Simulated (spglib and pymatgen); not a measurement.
## LuB2Os3: one structure

```
CELL_PARAMETERS angstrom
      5.51971     0.00000     0.00000
     -2.75985     4.78021     0.00000
      0.00000     0.00000     3.03139
ATOMIC_POSITIONS crystal
  Lu 0.00000 0.00000 0.00000
  B  0.66667 0.33333 0.00000
  B  0.33333 0.66667 0.00000
  Os 0.00000 0.50000 0.50000
  Os 0.50000 0.00000 0.50000
  Os 0.50000 0.50000 0.50000
```

**Question.** Convert this structure to an XYZ file.

**Answer.** 
```xyz
6
Lattice="5.5197 0.0000 0.0000 -2.7599 4.7802 0.0000 0.0000 0.0000 3.0314" Properties=species:S:1:pos:R:3 pbc="T T T"
Lu     0.0000     0.0000     0.0000
B      2.7599     1.5934     0.0000
B      0.0000     3.1868     0.0000
Os    -1.3799     2.3901     1.5157
Os     2.7599     0.0000     1.5157
Os     1.3799     2.3901     1.5157
```

Structure: Materials Project mp-2880, relaxed with DFT. By spglib and pymatgen, symprec 0.01 Å.
